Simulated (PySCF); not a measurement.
Gas-phase reaction: 3 CH3SiH3 → 3 SiH4 + C3H6 (cyclic)

Energies from PySCF, thermal terms from the rigid-rotor harmonic-oscillator model, ideal gas at 1 bar. † marks an energy on the PBE0/def2-TZVP geometry and frequencies; other levels use their own. MP2 freezes the core. 6-31G* has spherical d functions here. All species are closed-shell singlets. B3LYP is the form with VWN-RPA correlation. MP2 isn't extrapolated to the basis-set limit; its ΔH°(298 K) is 199.3 kJ in def2-SVP and 226.1 kJ in def2-TZVPP. The harmonic model lacks anharmonicity and excited electronic states, which grow with temperature; levels with a mode under 35 cm⁻¹ are left out. Internal rotation in CH3SiH3 is treated as a harmonic vibration of one conformer, which makes the entropy rough.

ΔH° and ΔS° at 298 K: B3LYP/6-31G* 206 kJ, 84 J/K; BLYP/def2-TZVP† 205 kJ, 85 J/K; MP2/def2-SVP† 199 kJ, 85 J/K; PBE0/def2-TZVP 222 kJ, 85 J/K; LDA/def2-TZVP† 234 kJ, 85 J/K; ωB97X-V/def2-TZVP† 219 kJ, 85 J/K.

Task: With the heat capacities included, give log10 K (1 bar) at 600, 800, 1200, 1600, 2000 K from B3LYP/6-31G*, BLYP/def2-TZVP†, MP2/def2-SVP†, PBE0/def2-TZVP, LDA/def2-TZVP†, ωB97X-V/def2-TZVP†.

Result: 
```tsv
T (K)	B3LYP/6-31G*	BLYP/def2-TZVP†	MP2/def2-SVP†	PBE0/def2-TZVP	LDA/def2-TZVP†	ωB97X-V/def2-TZVP†
600	-13.7	-13.6	-13.1	-15.1	-16.1	-14.8
800	-9.3	-9.3	-8.9	-10.4	-11.2	-10.2
1200	-5.0	-5.0	-4.7	-5.7	-6.3	-5.6
1600	-2.9	-2.9	-2.7	-3.5	-3.9	-3.4
2000	-1.7	-1.7	-1.5	-2.2	-2.5	-2.1
```
